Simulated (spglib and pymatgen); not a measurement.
## Er(Co2B)6 structure problem

A powder of Er(Co2B)6 is trigonal.

Simulated powder pattern, Ag Kα, λ = 0.560885 Å (kinematic, ideal powder, no thermal factors, no anomalous dispersion; the 18 strongest lines at most, above 1 %, up to 2θ = 30°):

| 2θ (°) | I/Imax (%) |
|---|---|
| 9.03 | 10.0 |
| 11.34 | 15 |
| 11.76 | 38 |
| 11.88 | 31 |
| 14.75 | 59 |
| 14.95 | 100 |
| 16.75 | 25 |
| 17.68 | 20 |
| 18.98 | 9.9 |
| 20.66 | 24 |
| 21.72 | 21 |
| 22.45 | 14 |
| 26.18 | 11 |
| 26.54 | 10.0 |
| 28.20 | 10 |
| 28.31 | 10 |
| 28.91 | 10 |
| 29.33 | 9.7 |

Task: What lattice and cell parameters give these lines?

Result: Centring R, a = 9.3840 Å, b = 9.3840 Å, c = 7.4089 Å, α = 90.00°, β = 90.00°, γ = 120.00°. Lines: 9.03° (0 2 -2 1), 11.34° (2 1 -3 1), 11.76° (2 0 -2 2), 11.88° (3 0 -3 0), 14.75° (1 1 -2 3), 14.95° (1 3 -4 1), 16.75° (3 1 -4 2), 17.68° (3 0 -3 3)+(0 3 -3 3), 18.98° (2 2 -4 3), 20.66° (3 3 -6 0), 21.72° (5 0 -5 2), 22.45° (1 4 -5 3)+(4 1 -5 3), 26.18° (3 1 -4 5), 26.54° (0 5 -5 4), 28.20° (5 2 -7 3)+(2 5 -7 3), 28.31° (7 0 -7 1)+(3 5 -8 1), 28.91° (0 3 -3 6)+(3 0 -3 6), 29.33° (5 3 -8 2)+(0 7 -7 2). The structure behind the pattern has space group R-3m, hexagonal axes (No. 166); the lines alone need not fix it.

Structure: Materials Project mp-1188589, relaxed with DFT. By spglib and pymatgen, symprec 0.01 Å.
